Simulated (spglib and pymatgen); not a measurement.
```yaml
crystal:
  lattice:
    - [3.92566, 0.00000, 0.00000]
    - [0.00000, 3.92566, 0.00000]
    - [0.00000, 0.00000, 7.13713]
  atoms:
    - { symbol: Zn, position: [0.50000, 0.50000, 0.00000] }
    - { symbol: As, position: [0.00000, 0.00000, 0.50000] }
    - { symbol: Pt, position: [0.00000, 0.50000, 0.27513] }
    - { symbol: Pt, position: [0.00000, 0.50000, 0.72487] }
    - { symbol: Pt, position: [0.50000, 0.00000, 0.27513] }
    - { symbol: Pt, position: [0.50000, 0.00000, 0.72487] }
    - { symbol: Pt, position: [0.00000, 0.00000, 0.00000] }
```

Problem. Write the same structure as an XYZ file.

Solution. 
```xyz
7
Lattice="3.9257 0.0000 0.0000 0.0000 3.9257 0.0000 0.0000 0.0000 7.1371" Properties=species:S:1:pos:R:3 pbc="T T T"
Zn     1.9628     1.9628     0.0000
As     0.0000     0.0000     3.5686
Pt     0.0000     1.9628     1.9636
Pt     0.0000     1.9628     5.1735
Pt     1.9628     0.0000     1.9636
Pt     1.9628     0.0000     5.1735
Pt     0.0000     0.0000     0.0000
```

The structure is the DFT-relaxed one (GGA, GGA+U or r2SCAN) of Materials Project entry mp-1025356. Worked out with spglib and pymatgen to 0.01 Å.
